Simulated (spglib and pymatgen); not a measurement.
**HfNiP in Pnma**

Space group Pnma (No. 62); a = 6.2746 Å, b = 3.6786 Å, c = 7.0909 Å, α = β = γ = 90.00°

```tsv
atom	site	symmetry	x	y	z
Hf	4c	.m.	0.0186	0.2500	0.1834
Ni	4c	.m.	0.1561	0.2500	0.5684
P	4c	.m.	0.2212	0.7500	0.3890
```

Question: Generate every atomic position in the conventional cell.

Answer: 12 atoms, in fractional coordinates:

| atom | x | y | z |
|---|---|---|---|
| Hf | 0.0186 | 0.2500 | 0.1834 |
| Hf | 0.4814 | 0.7500 | 0.6834 |
| Hf | 0.5186 | 0.2500 | 0.3166 |
| Hf | 0.9814 | 0.7500 | 0.8166 |
| Ni | 0.1561 | 0.2500 | 0.5684 |
| Ni | 0.3439 | 0.7500 | 0.0684 |
| Ni | 0.6561 | 0.2500 | 0.9316 |
| Ni | 0.8439 | 0.7500 | 0.4316 |
| P | 0.2212 | 0.7500 | 0.3890 |
| P | 0.2788 | 0.2500 | 0.8890 |
| P | 0.7212 | 0.7500 | 0.1110 |
| P | 0.7788 | 0.2500 | 0.6110 |

The structure is the DFT-relaxed one (GGA, GGA+U or r2SCAN) of Materials Project entry mp-1102032. By spglib and pymatgen, symprec 0.01 Å.
